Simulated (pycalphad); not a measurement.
## Effect of Li content in Al-Li

Computed with pycalphad from the COST 507 light-alloy database (1999), at 1 atm. These are 1990s assessments: newer ones move some temperatures and phases. Phase fractions are per mole of atoms.

```json
[
 {"alloy": "Al-0.7Li (at.%)", "liquidus (°C)": "661", "first solid": "fcc", "solidus (°C)": "661", "phases at 267 °C": "fcc 1.00"},
 {"alloy": "Al-2.1Li (at.%)", "liquidus (°C)": "661", "first solid": "fcc", "solidus (°C)": "661", "phases at 267 °C": "fcc 1.00"},
 {"alloy": "Al-2.8Li (at.%)", "liquidus (°C)": "661", "first solid": "fcc", "solidus (°C)": "661", "phases at 267 °C": "fcc 1.00"},
 {"alloy": "Al-4.2Li (at.%)", "liquidus (°C)": "660", "first solid": "fcc", "solidus (°C)": "659", "phases at 267 °C": "fcc 0.99, ALLI 0.01"},
 {"alloy": "Al-8.4Li (at.%)", "liquidus (°C)": "655", "first solid": "fcc", "solidus (°C)": "646", "phases at 267 °C": "fcc 0.89, ALLI 0.11"},
 {"alloy": "Al-11.2Li (at.%)", "liquidus (°C)": "650", "first solid": "fcc", "solidus (°C)": "630", "phases at 267 °C": "fcc 0.83, ALLI 0.17"}
]
```

Database names, with the compositions (at.%) that they take in these runs: ALLI: Al 52-54 Li 46-48.
